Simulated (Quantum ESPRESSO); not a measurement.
# K2LiBiCl6 (changed cell): field gradients at the nuclei

```xyz
10
Lattice="0.0000 5.3276 5.1694 5.3276 0.0000 5.1694 5.3276 5.3276 0.0000" Properties=species:S:1:pos:R:3 pbc="T T T"
K      7.9915     7.9915     7.7541
K      2.6638     2.6638     2.5847
Li     5.3276     5.3276     5.1694
Bi     0.0000     0.0000     0.0000
Cl     2.7137     5.3276     5.1694
Cl     7.9416     5.3276     5.1694
Cl     5.3276     2.7137     5.1694
Cl     5.3276     7.9416     5.1694
Cl     5.3276     5.3276     2.6931
Cl     5.3276     5.3276     7.6457
```
The cell was made here from a computed Materials Project entry: strained by -2 % along the cube axis and by +1 % across it, atoms relaxed (PBE without dispersion, pw.x of a modified build of Quantum ESPRESSO, symmetry kept). The parent is K2LiBiCl6 in Fm-3m; whether this form has been observed was not checked. Stability against distortions was not tested.

Convention: |Vzz| is the largest principal value, η_Q = (Vxx − Vyy)/Vzz, |C_Q| = |eQVzz/h|. Cores are frozen. Against all-electron runs on small test molecules, this scheme's |Vzz| missed by −3 to −9 % on Cl.

Quadrupole moments taken as inputs (sizes, barn, from the tables of PySCF and pymatgen): ³⁹K 0.0585, ⁷Li 0.0401, ²⁰⁹Bi 0.516, ³⁵Cl 0.0817.

Question: What do the calculations give at each independent site (field gradients by the PAW reconstruction of the field gradient on a scalar-relativistic PBE ground state (Quantum ESPRESSO, JTH datasets), 25 Ha, k-mesh 4×4×4 through Γ)?

Answer: 
| site | site symmetry | Vzz (a.u.) | η_Q | ∣C_Q∣ (MHz) |
|---|---|---|---|---|
| K (atoms 1, 2) | -4m2 | under 0.02 | – | under 0.27 (³⁹K) |
| Li (atom 3) | 4/mmm | under 0.02 | – | under 0.19 (⁷Li) |
| Bi (atom 4) | 4/mmm | under 0.02 | – | under 2.4 (²⁰⁹Bi) |
| Cl1 (atoms 5, 6, 7, 8) | m2m | 1.000 | 0.05 | 19.2 (³⁵Cl) |
| Cl2 (atoms 9, 10) | 4mm | 1.023 | 0.00 | 19.6 (³⁵Cl) |
